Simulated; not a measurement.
Defect migration in BaBr2 (Pnma): interstitial Li, charge state +1. Computed with PBE, PAW (plane waves to 420 eV).

Cell of 48 host sites held at the relaxed PBE lattice; the Γ point alone; Fermi-Dirac width 0.01 eV, spin-restricted; finite-size errors left in. Energies are static. Spin-orbit coupling is left out. The charge state is imposed; whether it is stable for some Fermi level was not computed. Sites that were not tried may lie lower. The start lies 0.045 eV above the lowest site run (PBE).

Image 4 of the converged band (several atoms move together, Li the farthest), 0.37 eV above the start, with the true forces in eV/Å:

```xyz
49
Lattice="16.725 0.000 0.000 0.000 10.139 0.000 0.000 0.000 10.045" Properties=species:S:1:pos:R:3:forces:R:3 pbc="T T T"
Ba     2.024     1.297     9.058    0.0106    0.0222    0.0257
Ba     2.592     6.452     8.485   -0.0063   -0.0541    0.0048
Ba    10.410     1.237     9.017    0.0199    0.0062   -0.0049
Ba    10.365     6.323     9.037   -0.0196   -0.0137    0.0068
Ba     6.309     3.803     1.073    0.0027    0.0051    0.0088
Ba     6.326     8.904     1.097   -0.0061   -0.0040    0.0112
Ba    14.256     3.579     1.640    0.0460    0.0029    0.0148
Ba    14.706     8.854     1.150   -0.0097    0.0048    0.0367
Ba     2.140     3.813     3.872   -0.0117    0.0027   -0.0200
Ba     2.118     8.941     3.850    0.0201   -0.0278    0.0228
Ba    10.433     3.780     4.131   -0.0021   -0.0005   -0.0112
Ba    10.480     8.821     3.961   -0.0102    0.0110    0.0007
Ba     6.249     1.306     6.150    0.0216   -0.0072   -0.0142
Ba     6.300     6.359     5.943    0.0170   -0.0066   -0.0118
Ba    14.604     1.210     6.265   -0.0315    0.0278   -0.0351
Ba    14.599     6.329     6.191    0.0140   -0.0088   -0.0133
Br     0.139     1.318     1.726    0.0187   -0.0275   -0.0030
Br     0.091     6.258     1.929   -0.0114   -0.0387   -0.0456
Br     8.462     1.228     1.641    0.0106    0.0006    0.0098
Br     8.492     6.413     1.726    0.0166   -0.0175    0.0053
Br     8.250     3.715     8.396   -0.0111    0.0082    0.0009
Br     8.291     8.919     8.467   -0.0131    0.0004   -0.0086
Br    16.665     3.860     8.251    0.0332    0.0593    0.0644
Br    16.604     8.594     8.491   -0.0098   -0.0921    0.0292
Br     4.048     3.958     6.610    0.0049   -0.0166    0.0068
Br     4.081     8.798     6.594   -0.0083   -0.0034    0.0178
Br    12.386     3.799     6.823    0.0043   -0.0093   -0.0047
Br    12.431     8.797     6.793   -0.0015    0.0003   -0.0009
Br     4.305     1.324     3.332    0.0005   -0.0118    0.0082
Br     4.359     6.346     3.280   -0.0018    0.0153    0.0043
Br    12.668     1.317     3.504    0.0187   -0.0062   -0.0137
Br    12.706     6.179     3.476    0.0049    0.0096   -0.0078
Br     2.936     3.996     0.631    0.0832   -0.0445    0.0307
Br     2.998     8.798     0.691    0.0016   -0.0005    0.0019
Br    11.152     3.783     0.912    0.0195   -0.0061   -0.0094
Br    11.465     8.818     0.842   -0.0003    0.0019   -0.0043
Br     5.276     1.297     9.259    0.0047   -0.0165   -0.0023
Br     5.666     6.357     9.180    0.0141    0.0048    0.0052
Br    13.767     1.301     9.419    0.0145   -0.0168   -0.0140
Br    13.854     6.107     9.514   -0.0692    0.0269   -0.0161
Br     1.234     1.211     5.889   -0.0081   -0.0007    0.0297
Br     1.152     6.400     5.626    0.0182    0.0001    0.0057
Br     9.558     1.192     5.842    0.0078   -0.0026    0.0040
Br     9.552     6.365     5.864    0.0007    0.0016    0.0011
Br     7.189     3.760     4.235   -0.0058   -0.0060    0.0062
Br     7.195     8.954     4.260   -0.0069    0.0006   -0.0001
Br    15.601     3.720     4.502   -0.0027   -0.0091    0.0062
Br    15.489     8.913     4.295    0.0058   -0.0062    0.0096
Li    -0.460     5.609    -0.262   -0.1872    0.2426   -0.1384
```
